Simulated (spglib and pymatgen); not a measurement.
Sm$_{2}$CoGe$_{2}$ in C2/m

Space group C2/m (No. 12); a = 10.758 Å, b = 4.285 Å, c = 10.423 Å, α = γ = 90.00°, β = 118.58°

```csv
atom,site,symmetry,x,y,z
Sm,4i,m,0.1880,0.0000,0.1108
Sm,4i,m,0.0055,0.0000,0.3323
Co,4i,m,0.2748,0.0000,0.6360
Ge,4i,m,0.4913,0.0000,0.1251
Ge,4i,m,0.3442,0.0000,0.4336
```

Problem. Expand the sites to the full conventional cell.

Solution. 20 atoms, in fractional coordinates:

```
atom       x       y       z
----  ------  ------  ------
Sm    0.1880  0.0000  0.1108
Sm    0.3120  0.5000  0.8892
Sm    0.6880  0.5000  0.1108
Sm    0.8120  0.0000  0.8892
Sm    0.0055  0.0000  0.3323
Sm    0.4945  0.5000  0.6677
Sm    0.5055  0.5000  0.3323
Sm    0.9945  0.0000  0.6677
Co    0.2252  0.5000  0.3640
Co    0.2748  0.0000  0.6360
Co    0.7252  0.0000  0.3640
Co    0.7748  0.5000  0.6360
Ge    0.0087  0.5000  0.8750
Ge    0.4913  0.0000  0.1250
Ge    0.5087  0.0000  0.8750
Ge    0.9913  0.5000  0.1250
Ge    0.1558  0.5000  0.5664
Ge    0.3442  0.0000  0.4336
Ge    0.6558  0.0000  0.5664
Ge    0.8442  0.5000  0.4336
```

Coordinates from mp-1079047 of the Materials Project (computed, not measured). Worked out with spglib and pymatgen to 0.01 Å.
